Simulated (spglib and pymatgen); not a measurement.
Given:

```
HfPbO3
1.0
    5.93143     0.00000     0.00000
    0.00000    11.80415     0.00000
    0.00000     0.00000     8.30397
Hf Pb O
8 8 24
Direct
  0.25690   0.62070   0.74680
  0.74310   0.37930   0.74680
  0.24310   0.12070   0.74680
  0.75690   0.87930   0.74680
  0.74370   0.37880   0.24540
  0.25630   0.62120   0.24540
  0.75630   0.87880   0.24540
  0.24370   0.12120   0.24540
  0.20180   0.36550   0.00830
  0.79820   0.63450   0.00830
  0.29820   0.86550   0.00830
  0.70180   0.13450   0.00830
  0.20210   0.36060   0.50790
  0.79790   0.63940   0.50790
  0.29790   0.86060   0.50790
  0.70210   0.13940   0.50790
  0.00000   0.00000   0.22850
  0.50000   0.50000   0.22850
  0.22380   0.64510   0.99260
  0.77620   0.35490   0.99260
  0.27620   0.14510   0.99260
  0.72380   0.85490   0.99260
  0.21710   0.62130   0.49210
  0.78290   0.37870   0.49210
  0.28290   0.12130   0.49210
  0.71710   0.87870   0.49210
  0.96200   0.73740   0.24910
  0.03800   0.26260   0.24910
  0.53800   0.23740   0.24910
  0.46200   0.76260   0.24910
  0.00000   0.50000   0.21350
  0.50000   0.00000   0.21350
  0.52840   0.24120   0.72560
  0.47160   0.75880   0.72560
  0.97160   0.74120   0.72560
  0.02840   0.25880   0.72560
  0.00000   0.50000   0.75210
  0.50000   0.00000   0.75210
  0.50000   0.50000   0.75030
  0.00000   0.00000   0.75030
```

Problem. Reduce this cell to its standard setting and name the space group.

Solution. Orthorhombic, point group mm2, Pearson symbol oP40; the primitive cell holds 40 atoms. Sites, in one of the equivalent choices of origin:

Space group Pba2 (No. 32); a = 5.9314 Å, b = 11.8041 Å, c = 8.3040 Å, α = β = γ = 90.00°

| atom | site | symmetry | x | y | z |
|---|---|---|---|---|---|
| Hf | 4c | 1 | 0.2431 | 0.1207 | 0.7468 |
| Hf | 4c | 1 | 0.2437 | 0.1212 | 0.2454 |
| Pb | 4c | 1 | 0.2018 | 0.3655 | 0.0083 |
| Pb | 4c | 1 | 0.2021 | 0.3606 | 0.5079 |
| O | 2a | ..2 | 0.0000 | 0.0000 | 0.2285 |
| O | 4c | 1 | 0.2762 | 0.1451 | 0.9926 |
| O | 4c | 1 | 0.2829 | 0.1213 | 0.4921 |
| O | 4c | 1 | 0.0380 | 0.2626 | 0.2491 |
| O | 2b | ..2 | 0.0000 | 0.5000 | 0.2135 |
| O | 4c | 1 | 0.0284 | 0.2588 | 0.7256 |
| O | 2b | ..2 | 0.0000 | 0.5000 | 0.7521 |
| O | 2a | ..2 | 0.0000 | 0.0000 | 0.7503 |

Structure: Materials Project mp-669414, relaxed with DFT. By spglib and pymatgen, symprec 0.01 Å.
